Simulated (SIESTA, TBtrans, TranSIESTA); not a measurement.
# Guests and defects between Li chains

With the same Li chains as leads, which guests or defects pass current best?

Set-up. SIESTA 5.4.2 with TranSIESTA and TBtrans: numerical atomic orbitals, PseudoDojo norm-conserving files converted to PSML, energy shift 0.01 Ry unless named, half-infinite leads by self-energies, 300 K. The conductance is the thermal mean of T(E) in units of G0 = 2e²/h for one cell. All rows: PBE, DZP, open boundaries.

The runs side by side:

| row | bridge | relaxed | distance between chain ends (Å) | G (G0) | thermopower (µV/K) |
| --- | --- | --- | --- | --- | --- |
| 1 | one bond drawn out by 0.8 Å | no | 3.8 | 0.910 | −1.08 |
| 2 | one Pd atom in line | yes | 4.6 | 0.814 | 9.72 |
| 3 | H2 | yes | 4.9 | 0.494 | −3.42 |
| 4 | one bond drawn out by 2.0 Å | no | 5.0 | 0.471 | −3.69 |
| 5 | one B atom in line | no | 4.3 | 0.169 | 9.90 |
| 6 | one S atom in line | yes | 4.2 | 0.00159 | −35.9 |
| 7 | C5 chain | yes | 9.1 | 6.49e−7 | −15.8 |

**Reading.** The conductance runs from 0.910 G0 (one bond drawn out by 0.8 Å) to 6.49e−7 G0 (C5 chain), a factor of 1400000; the bare chain has 1.00 channels at its Fermi level. 2 of the 7 pass over half of those channels and 2 under 2 %.

**Limits.** Evenly spaced chains of single atoms are idealised leads; no spin-orbit coupling. Where a guest sits on top of or beside the chain, the chain is unbroken and the distance spans its own bonds. No row is spin-polarised, though low-coordinated Pd can carry moments. Lone O2, N, B, C or O guests can be open-shell. Some rows are relaxed and some keep typed bond lengths, so part of the order can come from that difference. Of the 420 sessions of this class, the number left out whole is 136, for an early edition of the runs, faulty files, no convergence, a gapped lead or one at a band edge, G over 15 % from T(E_F), a Fermi level near vacuum, forces over 9 eV/Å or a relaxation far from its end, over 0.1 electron out of balance, couplings past the next layer or a poor join to the electrodes, a rerun that disagreed, or no guest. 63 sessions, partly the same, have records that are kept apart from joined tables.

Wall times in the study that this comes from, which may hold more runs than are used here (PBE, basis DZP), on shared hosts:

| program | run | formula | atoms | k-mesh | transverse mesh | hardware | runs | wall time |
| --- | --- | --- | --- | --- | --- | --- | --- | --- |
| SIESTA | SCF | Li | 3 | 1×1×2 | 1×1 | 1 thread of Intel Xeon 6975P-C (Granite Rapids) | 1 | 9.8 s |
| TranSIESTA | SCF | Li | 10 | 1×1×2 | 1×1 | 1 thread of Intel Xeon 6975P-C (Granite Rapids) | 1 | 55 s |
| TBtrans | transmission | Li | 10 | 1×1×2 | 1×1 | 1 thread of Intel Xeon 6975P-C (Granite Rapids) | 1 | 0.86 s |
| SIESTA | relaxation | Li10Pd; Li2C | 11 to 15 | 1×1×3 | – | 2 MPI ranks of Intel Xeon Platinum 8259CL at 2.50GHz (Skylake/Cascade Lake) | 2 | 14 to 15 min each |
| SIESTA | SCF | Li | 3 | 1×1×2 | 1×1 | 2 MPI ranks of Intel Xeon Platinum 8259CL at 2.50GHz (Skylake/Cascade Lake) | 2 | 9.3 to 13 s each |
| TranSIESTA | SCF | Li10Pd; Li2C | 11 to 15 | 1×1×2 | 1×1 | 2 MPI ranks of Intel Xeon Platinum 8259CL at 2.50GHz (Skylake/Cascade Lake) | 2 | 4.5 to 4.9 min each |
| TBtrans | transmission | Li10Pd; Li2C | 11 to 15 | 1×1×2 | 1×1 | 2 MPI ranks of Intel Xeon Platinum 8259CL at 2.50GHz (Skylake/Cascade Lake) | 2 | 1.2 to 1.4 s each |
| SIESTA | relaxation | Li5H | 12 | 1×1×3 | – | 2 MPI ranks of Intel Xeon Platinum 8375C at 2.90GHz (Ice Lake) | 1 | 5 min |
| SIESTA | SCF | Li | 3 | 1×1×2 | 1×1 | 2 MPI ranks of Intel Xeon Platinum 8375C at 2.90GHz (Ice Lake) | 1 | 6.3 s |
| TranSIESTA | SCF | Li5H | 12 | 1×1×2 | 1×1 | 2 MPI ranks of Intel Xeon Platinum 8375C at 2.90GHz (Ice Lake) | 1 | 46 s |
| TBtrans | transmission | Li5H | 12 | 1×1×2 | 1×1 | 2 MPI ranks of Intel Xeon Platinum 8375C at 2.90GHz (Ice Lake) | 1 | 0.99 s |
| SIESTA | SCF | Li | 3 | 1×1×2 | 1×1 | 4 MPI ranks of Arm Neoverse V2 | 1 | 3 s |
| TranSIESTA | SCF | Li | 10 | 1×1×2 | 1×1 | 4 MPI ranks of Arm Neoverse V2 | 1 | 19 s |
| TBtrans | transmission | Li | 10 | 1×1×2 | 1×1 | 4 MPI ranks of Arm Neoverse V2 | 1 | 0.66 s |
| SIESTA | SCF | Li | 3 | 1×1×2 | 1×1 | 2 MPI ranks of Arm Neoverse V2 | 1 | 4.5 s |
| TranSIESTA | SCF | Li10B | 11 | 1×1×2 | 1×1 | 2 MPI ranks of Arm Neoverse V2 | 1 | 61 s |
| TBtrans | transmission | Li10B | 11 | 1×1×2 | 1×1 | 2 MPI ranks of Arm Neoverse V2 | 1 | 0.69 s |
| SIESTA | relaxation | Li10S | 11 | 1×1×3 | – | 1 thread of Intel Xeon Platinum 8259CL at 2.50GHz (Skylake/Cascade Lake) | 1 | 12 min |
| SIESTA | SCF | Li | 3 | 1×1×2 | 1×1 | 1 thread of Intel Xeon Platinum 8259CL at 2.50GHz (Skylake/Cascade Lake) | 1 | 13 s |
| TranSIESTA | SCF | Li10S | 11 | 1×1×2 | 1×1 | 1 thread of Intel Xeon Platinum 8259CL at 2.50GHz (Skylake/Cascade Lake) | 1 | 7.2 min |
| TBtrans | transmission | Li10S | 11 | 1×1×2 | 1×1 | 1 thread of Intel Xeon Platinum 8259CL at 2.50GHz (Skylake/Cascade Lake) | 1 | 0.95 s |

Each time is that of one step. Some steps read the files of earlier runs, which need not all be listed here.
